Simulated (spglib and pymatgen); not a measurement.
Input:

```xyz
2
Lattice="3.9663 0.0000 0.0000 -1.9831 3.4349 0.0000 0.0000 0.0000 4.6043" Properties=species:S:1:pos:R:3 pbc="T T T"
Pm     0.0000     0.0000     0.0000
I      0.0000     2.2899     2.3021
```

What is the symmetry of this crystal? Give space group, standard cell and sites.

Hexagonal, point group -6m2, Pearson symbol hP2; the primitive cell holds 2 atoms. Sites, in one of the equivalent choices of origin:

Space group P-6m2 (No. 187); a = 3.966 Å, b = 3.966 Å, c = 4.604 Å, α = 90.00°, β = 90.00°, γ = 120.00°

```json
[
 {"atom": "Pm", "site": "1a", "symmetry": "-6m2", "x": "0.0000", "y": "0.0000", "z": "0.0000"},
 {"atom": "I", "site": "1d", "symmetry": "-6m2", "x": "0.3333", "y": "0.6667", "z": "0.5000"}
]
```

The structure is the DFT-relaxed one (GGA, GGA+U or r2SCAN) of Materials Project entry mp-1186593. (spglib and pymatgen; tolerance 0.01 Å.)
